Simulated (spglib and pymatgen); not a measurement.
Ga$_{5}$Ni: a form to analyse

```cif
data_Ga20Ni4
_chemical_formula_sum 'Ga20 Ni4'
_space_group_name_H-M_alt 'I4/mcm'
_space_group_IT_number 140
_space_group_name_Hall '-I 4 2c'
_cell_length_a 6.28143
_cell_length_b 6.28143
_cell_length_c 9.57773
_cell_angle_alpha 90.000
_cell_angle_beta 90.000
_cell_angle_gamma 90.000
loop_
_atom_site_label
_atom_site_type_symbol
_atom_site_symmetry_multiplicity
_atom_site_Wyckoff_symbol
_atom_site_fract_x
_atom_site_fract_y
_atom_site_fract_z
_atom_site_occupancy
Ga1 Ga 4 c 0.00000 0.00000 0.00000 1
Ga2 Ga 16 l 0.15034 0.34966 0.14323 1
Ni1 Ni 4 a 0.00000 0.00000 0.25000 1
```

**Question.** Which lines does a powder of this crystal give with Cu Kα radiation (λ = 1.54184 Å)?

**Answer.** Simulated powder pattern, Cu Kα, λ = 1.54184 Å (kinematic, ideal powder, no thermal factors, no anomalous dispersion; the 30 strongest lines at most, above 1 %, up to 2θ = 90°):

| 2θ (°) | d (Å) | I/Imax (%) | hkl |
|---|---|---|---|
| 18.53 | 4.789 | 9.2 | (002) |
| 19.99 | 4.442 | 6.5 | (110) |
| 27.39 | 3.257 | 3.8 | (112) |
| 28.42 | 3.141 | 4.1 | (200) |
| 33.24 | 2.696 | 96 | (211) |
| 37.56 | 2.394 | 6.8 | (004) |
| 40.62 | 2.221 | 20 | (220) |
| 42.88 | 2.109 | 100 | (213) |
| 42.91 | 2.108 | 63 | (114) |
| 45.67 | 1.986 | 91 | (310) |
| 47.76 | 1.904 | 42 | (204) |
| 53.46 | 1.714 | 3.4 | (321) |
| 56.52 | 1.628 | 6.4 | (224) |
| 57.76 | 1.596 | 4.7 | (006) |
| 60.54 | 1.529 | 4.9 | (323) |
| 61.65 | 1.505 | 6.1 | (411) |
| 62.76 | 1.481 | 3.1 | (330) |
| 66.58 | 1.405 | 14 | (420) |
| 68.21 | 1.375 | 9.4 | (413) |
| 71.90 | 1.313 | 29 | (404) |
| 75.50 | 1.259 | 30 | (334) |
| 76.57 | 1.244 | 5.3 | (316) |
| 77.48 | 1.232 | 3.5 | (510) |
| 77.62 | 1.230 | 20 | (217) |
| 80.17 | 1.197 | 4.4 | (008) |
| 83.49 | 1.158 | 9.6 | (521) |
| 87.05 | 1.119 | 2.8 | (406) |
| 87.94 | 1.110 | 7.5 | (440) |
| 89.44 | 1.096 | 17 | (523) |
| 89.46 | 1.095 | 5.1 | (514) |

Coordinates from mp-1095578 of the Materials Project (computed, not measured). (spglib and pymatgen; tolerance 0.01 Å.)
